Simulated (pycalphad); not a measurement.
Source of the numbers: pycalphad with the COST 507 light-alloy database (1999); pressure 1 atm. The database dates from 1999; later assessments differ in places, in temperatures and in the compounds included. Phase fractions are per mole of atoms.

**Question.** Give the equilibrium state of Cu-1Al-79.3Mg (at.%) at 252 °C.

**Answer.** 
```
T = 525.00 K, P = 101325 Pa, N = 1 mol of atoms
G = -24740 J/mol, H = 73 J/mol, S = 47.26 J/(mol K)  (SER reference)
chemical potentials (J/mol): Cu -46808, Al -48466, Mg -18959
phase             fraction      x(Cu)      x(Al)      x(Mg)
CUMG2               0.5251     0.3333       none     0.6667
HCP_A3              0.4270   1.25e-05   9.61e-05     0.9999
LAVES_C15           0.0479     0.4585     0.2079     0.3336
```

**Question.** Give the equilibrium state of Cu-1Al-79.3Mg (at.%) at 502 °C.

**Answer.** 
```
T = 775.00 K, P = 101325 Pa, N = 1 mol of atoms
G = -38240 J/mol, H = 16378 J/mol, S = 70.47 J/(mol K)  (SER reference)
chemical potentials (J/mol): Cu -58526, Al -68015, Mg -32825
phase             fraction      x(Cu)      x(Al)      x(Mg)
LIQUID              0.9454     0.1891     0.0105     0.8004
CUMG2               0.0542     0.3333       none     0.6667
LAVES_C15           0.0003     0.4813     0.1813     0.3374
```

Database names, with the compositions (at.%) that they take in these runs: CUMG2: Mg 67 Cu 33; LAVES_C15: Cu 45-48 Mg 33 Al 18-22. HCP_A3 is hcp. An entry "none" or "no" means that the model of the phase leaves that element out.
